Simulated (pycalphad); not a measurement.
All values are pycalphad results on the COST 507 light-alloy database (1999) (1 atm), not direct measurements. The data set is of 1999 and partly superseded. Amounts are mole fractions of atoms.

**Question.** Give the equilibrium state of Cr-19.53Zn (wt.%) at 1050 K.

**Answer.** 
```
T = 1050.00 K, P = 101325 Pa, N = 1 mol of atoms
G = -43395 J/mol, H = 22547 J/mol, S = 62.80 J/(mol K)  (SER reference)
chemical potentials (J/mol): Cr -39538, Zn -63375
phase             fraction      x(Cr)      x(Zn)
BCC_A2              0.8335     1.0000   4.05e-05
LIQUID              0.1665     0.0283     0.9717
```

**Question.** Give the equilibrium state of Cr-19.53Zn (wt.%) at 750 K.

**Answer.** 
```
T = 750.00 K, P = 101325 Pa, N = 1 mol of atoms
G = -26088 J/mol, H = 11860 J/mol, S = 50.60 J/(mol K)  (SER reference)
chemical potentials (J/mol): Cr -23719, Zn -38362
phase             fraction      x(Cr)      x(Zn)
BCC_A2              0.8258     0.9999      5e-05
CRZN13              0.1742     0.0714     0.9286
```

Database names, with the compositions (at.%) that they take in these runs: CRZN13: Zn 93 Cr 7. BCC_A2 is bcc.
